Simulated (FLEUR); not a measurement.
Worked example: self-consistent single point of KF (I4mm, 2 atoms in the cell) in FLEUR.

Method of the run: PBE, all-electron FLAPW (FLEUR), scalar-relativistic valence.

The change in words: lattice scaled by 0.98. Reference geometry:
```
KF
1.0
    0.00000     2.68838     2.68838
    2.68838     0.00000     2.68838
    2.68838     2.68838     0.00000
K F
1 1
Direct
  0.00930   0.00930   0.99070
  0.50000   0.50000   0.50000
```

Reference input (self-consistent single point, DFT, PBE, all-electron FLAPW (FLEUR), scalar-relativistic valence): Kmax = 3.8 1/bohr; GmaxXC = 11.4 1/bohr; xcFunctional = pbe; jspins = 1; l_soc = F; mode = hist; fermiSmearingEnergy = 0.00183747 Htr; mesh (inpgen div1-3) = 4 4 4; inpgen gamma flag = true; Gmax = 11.4 1/bohr; numbands = 0; maxIterBroyd = 15. This run's input differs from it in these lines:

```diff
@@ -3,5 +3,5 @@
 &input film=f /
--0.0000000000 5.0802924703 5.0802924703
-5.0802924703 -0.0000000000 5.0802924703
-5.0802924703 5.0802924703 -0.0000000000
+-0.0000000000 4.9786875657 4.9786875657
+4.9786875657 -0.0000000000 4.9786875657
+4.9786875657 4.9786875657 0.0000000000
 1.0
@@ -43,5 +43,5 @@
          <bravaisMatrix>
-            <row-1>    0.0000000000000000     5.0802924702999999     5.0802924702999999</row-1>
-            <row-2>    5.0802924702999999     0.0000000000000000     5.0802924702999999</row-2>
-            <row-3>    5.0802924702999999     5.0802924702999999     0.0000000000000000</row-3>
+            <row-1>    0.0000000000000000     4.9786875656999996     4.9786875656999996</row-1>
+            <row-2>    4.9786875656999996     0.0000000000000000     4.9786875656999996</row-2>
+            <row-3>    4.9786875656999996     4.9786875656999996     0.0000000000000000</row-3>
          </bravaisMatrix>
```

The program printed (abridged):

```
 Iteration:     1   Distance:      13.65339489 me/bohr^3
 Iteration:     2   Distance:      11.58406983 me/bohr^3
 Iteration:     3   Distance:       4.36172053 me/bohr^3
 Iteration:     4   Distance:       7.02718959 me/bohr^3
 Iteration:     5   Distance:       2.59951318 me/bohr^3
   [... 10 lines left out ...]
 Iteration:    16   Distance:       0.00012726 me/bohr^3
 Iteration:    17   Distance:       0.00007361 me/bohr^3
 Iteration:    18   Distance:       0.00001573 me/bohr^3
 Iteration:    19   Distance:       0.00000264 me/bohr^3
 Reset of history
 Run finished successfully
 Stop message:
   Structural relaxation: new displacements generated

[file out, last iteration]
             iter=     20
[...]
          total density-effective poten   -1.1030611729E+03
          total charge density-energy d   -4.3924310560E+01
 Updated energy parameters for spin:           1
[...]
 fermi energy and band-weighting factors:

[...]
FERMIE:
          first approx. to ef    (T=0)  :  -0.023990 htr   (energy of the highest occ. eigenvalue)
          number of occ. states  (T=0)  :        104
          first approx. to seigv (T=0)  :  -5.775739 htr
          sum of weights of occ. states :   8.000000
          sum of semicore charge        :   0.000000 e
FERHIS:  Fermi-Energy by histogram:
          bandgap                     :   0.241570 htr
   [... lines left out ...]
          charge neutrality (T=0)     :   0.000000    (zero if the highest occ. eigenvalue is "entirely" occupied)
 Direct bandgap for spin            1 :   0.24156990633420747       Htr
 ---->    free energy=                      -702.1276794666 htr
   [... lines left out ...]
      extrapolation for T->0
 ---->    total electron energy=            -702.1276794666 htr
 ***** TOTAL FORCES ON ATOMS *****
 TOTAL FORCE FOR ATOM TYPE=  1  X=  0.000   Y=  0.000   Z=  0.093
                       FX_TOT= 0.000000 FY_TOT= 0.000000 FZ_TOT=-0.001943
 TOTAL FORCE FOR ATOM TYPE=  2  X=  4.979   Y=  4.979   Z=  4.979
                       FX_TOT= 0.000000 FY_TOT= 0.000000 FZ_TOT= 0.001947
```

The run converged in 19 iterations. FLEUR gives forces in its relaxation mode, with a further iteration, so its stop message speaks of a relaxation. Against the reference run the free energy goes up by 14.7 meV/atom and the gap on the mesh goes from 6.236 to 6.573 eV.

The starting cell has typed, rounded lattice constants, without a prior relaxation at this level. Its lattice was rescaled by up to half a per cent. One atom was moved a little off its site on purpose. For this run, on top of that: lattice scaled by 0.98. Values depend on the basis (sphere radii, cutoffs, local orbitals), which need not be converged.

Cost on one core of a shared machine: roughly 30 s.
